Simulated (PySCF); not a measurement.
PySCF input (M06-2X/def2-TZVPD):

```python
from pyscf import gto, scf, dft

mol = gto.M(
    atom='''
    Al    0.00000000    0.00000000    0.00000000
    H     0.00000000    0.00000000    1.54907605
    H    -0.00000000   -0.00000000   -1.54907605
    ''',
    basis='def2-tzvpd',
    charge=1,
    spin=0,
    verbose=4,
)

mf = dft.RKS(mol, xc='m062x').density_fit(auxbasis='def2-universal-jkfit')
mf.grids.level = 4
mf.conv_tol = 1e-9
mf.max_cycle = 100
mf.max_memory = 1500
mf.kernel()
if not mf.converged:
    mf = mf.newton()
    mf.kernel(mf.make_rdm1())
mf.analyze()
```

End of the output:

```
Extra cycle  E= -243.274885729305  delta_E= -1.36e-12  |g|= 3.88e-07  |ddm|= 1.04e-05
converged SCF energy = -243.274885729305
**** SCF Summaries ****
Total Energy =                        -243.274885729305083
Nuclear Repulsion Energy =               9.052619520765298
One-electron Energy =                 -351.628619503909874
Two-electron Energy =                   99.301114253839501
Two-electron Coulomb Energy =          118.389054910640240
DFT Exchange-Correlation Energy =      -19.087940656800733
HOMO-LUMO gap [eV] =                     9.777442659141304
**** MO energy ****
MO #1   energy= -57.1682107898351  occ= 2
MO #2   energy= -4.69758614168607  occ= 2
MO #3   energy= -3.20114086491019  occ= 2
MO #4   energy= -3.20114086491018  occ= 2
MO #5   energy= -3.19384276921898  occ= 2
MO #6   energy= -0.734279058018693 occ= 2
MO #7   energy= -0.637218922197071 occ= 2
MO #8   energy= -0.277904528878223 occ= 0
MO #9   energy= -0.277904528878203 occ= 0
MO #10  energy= -0.24520545532916  occ= 0
MO #11  energy= -0.135494593088934 occ= 0
MO #12  energy= -0.0992665862829466 occ= 0
MO #13  energy= -0.0992665862829379 occ= 0
MO #14  energy= -0.0924959287364048 occ= 0
MO #15  energy= -0.0924958678511188 occ= 0
MO #16  energy= -0.0708243101212211 occ= 0
MO #17  energy= -0.0353169039247536 occ= 0
MO #18  energy= 0.00129349819458776 occ= 0
MO #19  energy= 0.00129349819460161 occ= 0
MO #20  energy= 0.021211077603191  occ= 0
MO #21  energy= 0.0278059988634137 occ= 0
MO #22  energy= 0.0308069604402542 occ= 0
MO #23  energy= 0.0308069604402605 occ= 0
MO #24  energy= 0.0566693590748189 occ= 0
MO #25  energy= 0.0566694259733202 occ= 0
MO #26  energy= 0.0880308077305218 occ= 0
MO #27  energy= 0.088030807730531  occ= 0
MO #28  energy= 0.211083894258286  occ= 0
MO #29  energy= 0.223691260645982  occ= 0
MO #30  energy= 0.223691260645995  occ= 0
MO #31  energy= 0.260889791284843  occ= 0
MO #32  energy= 0.304880216155054  occ= 0
MO #33  energy= 0.328490495044152  occ= 0
MO #34  energy= 0.404262500029114  occ= 0
MO #35  energy= 0.507996618488148  occ= 0
MO #36  energy= 0.507996828919609  occ= 0
MO #37  energy= 0.508189725952633  occ= 0
MO #38  energy= 0.508189725952652  occ= 0
MO #39  energy= 0.566121275657586  occ= 0
MO #40  energy= 0.566122058681245  occ= 0
MO #41  energy= 0.596802597509962  occ= 0
MO #42  energy= 0.596802597509965  occ= 0
MO #43  energy= 0.618878249010339  occ= 0
MO #44  energy= 0.618878249010346  occ= 0
MO #45  energy= 0.777670576081649  occ= 0
MO #46  energy= 0.952646860991562  occ= 0
MO #47  energy= 1.48992256014268   occ= 0
MO #48  energy= 1.48992256014269   occ= 0
MO #49  energy= 1.55461382913973   occ= 0
MO #50  energy= 1.55461382913974   occ= 0
MO #51  energy= 1.82208997472493   occ= 0
MO #52  energy= 1.84611788392411   occ= 0
MO #53  energy= 1.84611788392411   occ= 0
MO #54  energy= 1.99133893957685   occ= 0
MO #55  energy= 2.41427764708242   occ= 0
MO #56  energy= 2.63297388808417   occ= 0
MO #57  energy= 2.78132798937335   occ= 0
MO #58  energy= 6.93103956240527   occ= 0
MO #59  energy= 8.93327669610576   occ= 0
MO #60  energy= 8.93327669610582   occ= 0
MO #61  energy= 9.25575177710079   occ= 0
 ** Mulliken pop on meta-lowdin orthogonal AOs  **
 ** Mulliken pop  **
pop of  0 Al 1s           1.99998
pop of  0 Al 2s           1.99947
pop of  0 Al 3s           1.08295
pop of  0 Al 4s           0.02005
pop of  0 Al 5s           0.00031
pop of  0 Al 6s           0.00001
pop of  0 Al 2px          1.99982
pop of  0 Al 2py          1.99982
pop of  0 Al 2pz          1.99994
pop of  0 Al 3px          0.00006
pop of  0 Al 3py          0.00006
pop of  0 Al 3pz          0.86853
pop of  0 Al 4px          0.00005
pop of  0 Al 4py          0.00005
pop of  0 Al 4pz          0.03188
pop of  0 Al 5px          0.00000
pop of  0 Al 5py          0.00000
pop of  0 Al 5pz          0.00544
pop of  0 Al 6px          0.00007
pop of  0 Al 6py          0.00007
pop of  0 Al 6pz          0.00007
pop of  0 Al 3dxy         0.00000
pop of  0 Al 3dyz        -0.00000
pop of  0 Al 3dz^2        0.00501
pop of  0 Al 3dxz        -0.00000
pop of  0 Al 3dx2-y2      0.00000
pop of  0 Al 4dxy         0.00000
pop of  0 Al 4dyz        -0.00000
pop of  0 Al 4dz^2        0.00052
pop of  0 Al 4dxz        -0.00000
pop of  0 Al 4dx2-y2      0.00000
pop of  0 Al 5dxy         0.00000
pop of  0 Al 5dyz         0.00000
pop of  0 Al 5dz^2        0.00153
pop of  0 Al 5dxz        -0.00000
pop of  0 Al 5dx2-y2      0.00000
pop of  0 Al 4f-3         0.00000
pop of  0 Al 4f-2         0.00000
pop of  0 Al 4f-1         0.00000
pop of  0 Al 4f+0         0.00064
pop of  0 Al 4f+1         0.00000
pop of  0 Al 4f+2         0.00000
pop of  0 Al 4f+3         0.00000
pop of  1 H 1s            0.97756
pop of  1 H 2s            0.00678
pop of  1 H 3s            0.00002
pop of  1 H 2px           0.00000
pop of  1 H 2py           0.00000
pop of  1 H 2pz           0.00719
pop of  1 H 3px           0.00000
pop of  1 H 3py           0.00000
pop of  1 H 3pz           0.00029
pop of  2 H 1s            0.97756
pop of  2 H 2s            0.00678
pop of  2 H 3s            0.00002
pop of  2 H 2px           0.00000
pop of  2 H 2py           0.00000
pop of  2 H 2pz           0.00719
pop of  2 H 3px           0.00000
pop of  2 H 3py           0.00000
pop of  2 H 3pz           0.00029
 ** Mulliken atomic charges  **
charge of    0Al =      0.98368
charge of    1H =      0.00816
charge of    2H =      0.00816

WARN: System has nonzero charge 1; the dipole moment is origin-dependent.
Location of origin: [0. 0. 0.]

Dipole moment(X, Y, Z, Debye): -0.00000,  0.00000, -0.00000
```
